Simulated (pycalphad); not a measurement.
Phase fractions of Al-0.59Zn-1.87Sn (at.%)

Source of the numbers: pycalphad with the COST 507 light-alloy database (1999); pressure 1 atm. The database dates from 1999; later assessments differ in places, in temperatures and in the compounds included. Phase fractions are per mole of atoms.

| T (K) | liquid | fcc | bct (Sn) |
|---|---|---|---|
| 920 | 1.000 | - | - |
| 880 | 0.150 | 0.850 | - |
| 840 | 0.036 | 0.964 | - |
| 800 | 0.027 | 0.973 | - |
| 760 | 0.024 | 0.976 | - |
| 720 | 0.022 | 0.978 | - |
| 680 | 0.021 | 0.979 | - |
| 640 | 0.020 | 0.980 | - |
| 600 | 0.020 | 0.980 | - |
| 560 | 0.020 | 0.980 | - |
| 520 | 0.019 | 0.981 | - |
| 480 | - | 0.981 | 0.019 |
| 440 | - | 0.981 | 0.019 |
| 400 | - | 0.981 | 0.019 |
| 360 | - | 0.981 | 0.019 |
